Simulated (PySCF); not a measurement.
Gas-phase reaction: SnH2 + 3 F ⇌ SnF3 + H2

Energies from PySCF, thermal terms from the rigid-rotor harmonic-oscillator model, ideal gas at 1 bar. † marks an energy on the PBE0/def2-TZVP geometry and frequencies; other levels use their own. CCSD(T) freezes the core. Open shells (unrestricted): F (multiplicity 2, electronic degeneracy 6), SnF3 (multiplicity 2); the rest are closed-shell singlets. Spin-orbit splitting is ignored; it lowers the true energy and changes the entropy of F. Sn: scalar-relativistic def2 core potential, no spin-orbit coupling. SnH2, SnF3: computed as isolated molecules; such fragments, hydroxides, amides, oligomers or adducts are transient or little studied in the gas. CCSD(T) isn't extrapolated to the basis-set limit; its ΔH°(298 K) is -1042.9 kJ in def2-SVP and -1123.8 kJ in def2-TZVPP. The harmonic model lacks anharmonicity and excited electronic states, which grow with temperature; levels with a mode under 35 cm⁻¹ are left out.

| level | ΔE electronic, kJ | ΔH°(298 K), kJ | ΔS°(298 K), J/K | ΔG°(2500 K), kJ |
|---|---|---|---|---|
| BLYP/def2-TZVP† | -1207 | -1196 | -265 | -534 |
| CCSD(T)/def2-SVP† | -1054 | -1043 | -265 | -381 |
| CCSD(T)/def2-TZVPP† | -1135 | -1124 | -265 | -462 |
| M06-2X/def2-TZVP† | -1222 | -1211 | -265 | -549 |
| PBE/def2-SVP | -1207 | -1196 | -260 | -545 |
| PBE/def2-TZVP† | -1238 | -1227 | -265 | -566 |
| PBE0/def2-QZVP† | -1162 | -1151 | -265 | -490 |
| PBE0/def2-SVP† | -1098 | -1087 | -265 | -425 |
| ωB97M-V/def2-TZVP† | -1174 | -1163 | -265 | -502 |
ΔH° is lowest at PBE/def2-TZVP† and highest at CCSD(T)/def2-SVP†. No reference value is set beside these.
